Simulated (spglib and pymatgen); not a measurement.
**PrB2Rh2C structure problem**

A powder of PrB2Rh2C is tetragonal.

Simulated powder pattern, Cu Kα, λ = 1.54184 Å (kinematic, ideal powder, no thermal factors, no anomalous dispersion; the 18 strongest lines at most, above 1 %, up to 2θ = 90°):

```
2θ (°)  I/Imax (%)
------  ----------
17.25          6.0
24.45           31
34.88           19
34.91           28
37.05          100
46.67           28
48.46          1.9
50.18          5.7
53.38          8.1
59.57          8.0
59.59           23
64.01           20
68.13          8.6
70.94          4.1
73.73          3.3
78.90          9.9
80.18           20
86.76          2.0
```

What lattice and cell parameters give these lines?

Centring I, a = b = 3.893 Å, c = 10.280 Å, α = β = γ = 90.00°. Lines: 17.25° (002), 24.45° (101), 34.88° (103), 34.91° (004), 37.05° (112), 46.67° (200), 48.46° (114), 50.18° (105), 53.38° (211), 59.57° (213), 59.59° (204), 64.01° (116), 68.13° (220), 70.94° (215), 73.73° (008), 78.90° (224), 80.18° (312), 86.76° (217). The structure behind the pattern has space group I4/mmm (No. 139); the lines alone need not fix it.

Coordinates from mp-568924 of the Materials Project (computed, not measured). (spglib and pymatgen; tolerance 0.01 Å.)
